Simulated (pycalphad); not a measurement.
All values are pycalphad results on the COST 507 light-alloy database (1999) (1 atm), not direct measurements. These are 1990s assessments: newer ones move some temperatures and phases. The system is extrapolated from its subsystems; higher-order compounds may be missing. Amounts are mole fractions of atoms.

Problem. Give the equilibrium state of Al-2.74Cu-3.45Cr (at.%) at 827 °C.

Solution. liquid, fraction 0.872, with 3.1 Cu, 1.7 Cr at.%; AL11CR2, fraction 0.128, with no Cu, 15.4 Cr at.%.

Problem. Give the equilibrium state of Al-2.74Cu-3.45Cr (at.%) at 602 °C.

Solution. fcc, fraction 0.527, with 1.0 Cu, 0.21 Cr at.%; AL13CR2, fraction 0.250, with no Cu, 13.3 Cr at.%; liquid, fraction 0.223, with 9.9 Cu, 0.02 Cr at.%.

Database names, with the compositions (at.%) that they take in these runs: AL11CR2: Al 85 Cr 15; AL13CR2: Al 87 Cr 13. An entry "none" or "no" means that the model of the phase leaves that element out.
